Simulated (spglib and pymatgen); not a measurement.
Y$_{2}$Fe$_{2}$O$_{7}$: a form to analyse

Space group Fd-3m, origin choice 1 (No. 227); a = 9.975 Å, b = 9.975 Å, c = 9.975 Å, α = 90.00°, β = 90.00°, γ = 90.00°

```
atom  site  symmetry       x       y       z
----  ----  --------  ------  ------  ------
Y      16d      .-3m  0.6250  0.6250  0.6250
Fe     16c      .-3m  0.1250  0.1250  0.1250
O       8b      -43m  0.5000  0.5000  0.5000
O      48f      2.mm  0.0000  0.0000  0.2038
```

Q: Which lines does a powder of this crystal give with Cu Kα radiation (λ = 1.54184 Å)?

A: Simulated powder pattern, Cu Kα, λ = 1.54184 Å (kinematic, ideal powder, no thermal factors, no anomalous dispersion; the 30 strongest lines at most, above 1 %, up to 2θ = 90°):

```json
[
 {"2θ (°)": "15.39", "I/Imax (%)": "2.6", "hkl": "(111)"},
 {"2θ (°)": "31.06", "I/Imax (%)": "100", "hkl": "(222)"},
 {"2θ (°)": "36.01", "I/Imax (%)": "23", "hkl": "(400)"},
 {"2θ (°)": "39.37", "I/Imax (%)": "8.9", "hkl": "(331)"},
 {"2θ (°)": "47.35", "I/Imax (%)": "3.3", "hkl": "(511)+(333)"},
 {"2θ (°)": "51.85", "I/Imax (%)": "51", "hkl": "(440)"},
 {"2θ (°)": "54.42", "I/Imax (%)": "1.5", "hkl": "(531)"},
 {"2θ (°)": "61.68", "I/Imax (%)": "39", "hkl": "(622)"},
 {"2θ (°)": "64.75", "I/Imax (%)": "8.1", "hkl": "(444)"},
 {"2θ (°)": "76.38", "I/Imax (%)": "6.7", "hkl": "(800)"},
 {"2θ (°)": "78.49", "I/Imax (%)": "1.6", "hkl": "(733)"},
 {"2θ (°)": "84.72", "I/Imax (%)": "16", "hkl": "(662)"},
 {"2θ (°)": "87.46", "I/Imax (%)": "12", "hkl": "(840)"},
 {"2θ (°)": "89.51", "I/Imax (%)": "1.2", "hkl": "(753)+(911)"}
]
```

Coordinates from mp-1379819 of the Materials Project (computed, not measured). (spglib and pymatgen; tolerance 0.01 Å.)
